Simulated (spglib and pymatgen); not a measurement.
```cif
data_Cl24Cs8Rb4Tl4
_chemical_formula_sum 'Cs8 Rb4 Tl4 Cl24'
_space_group_name_H-M_alt 'Fm-3m'
_space_group_IT_number 225
_space_group_name_Hall '-F 4 2 3'
_cell_length_a 11.49374
_cell_length_b 11.49374
_cell_length_c 11.49374
_cell_angle_alpha 90.000
_cell_angle_beta 90.000
_cell_angle_gamma 90.000
loop_
_atom_site_label
_atom_site_type_symbol
_atom_site_symmetry_multiplicity
_atom_site_Wyckoff_symbol
_atom_site_fract_x
_atom_site_fract_y
_atom_site_fract_z
_atom_site_occupancy
Cs1 Cs 8 c 0.25000 0.25000 0.25000 1
Rb1 Rb 4 b 0.50000 0.50000 0.50000 1
Tl1 Tl 4 a 0.00000 0.00000 0.00000 1
Cl1 Cl 24 e 0.00000 0.00000 0.22823 1
```

Problem. Treat the ions as point charges Cs +1, Rb +1, Tl +3, Cl -1: what are the Madelung potentials and the lattice sum per formula unit?

Solution. Ewald energy -70.70 eV per Cs2RbTlCl6 (-6822 kJ/mol). Potentials: Cs (8c) -6.72 V, Rb (4b) -9.32 V, Tl (4a) -22.18 V, Cl (24e) 8.68 V (zero of potential: the cell average). This is the point-charge term alone, without repulsion, polarisation or covalency.

The structure is the DFT-relaxed one (GGA, GGA+U or r2SCAN) of Materials Project entry mp-1112004. (spglib and pymatgen; tolerance 0.01 Å.)
